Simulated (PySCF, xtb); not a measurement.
Al2(mu-Cl)2(H)4 (Al₂Cl₂H₄), SMILES [AlH2][Cl].[AlH2][Cl] (of the two monomers; the molecule is their bridged dimer), neutral, multiplicity 1.

Harmonic wavenumbers (cm⁻¹) from GFN2-xTB (xtb 6.7.1) at its own minimum, in rising order: 88, 176, 254, 330, 363, 363, 377, 377, 405, 432, 514, 667, 744, 764, 1806, 1806, 1821, 1829.

### Question
What does PBE0-D3(BJ)/def2-SVP in PySCF give at its own minimum? (An estimate is asked for; the answer gives what the named calculation found.)

### Answer
39, 196, 263, 356, 362, 372, 435, 439, 464, 494, 621, 714, 735, 758, 1975, 1981, 1996, 1999. Paired by order, the mean absolute difference is 67 cm⁻¹ and the zero-point energies are 18.8 and 20.3 kcal/mol.
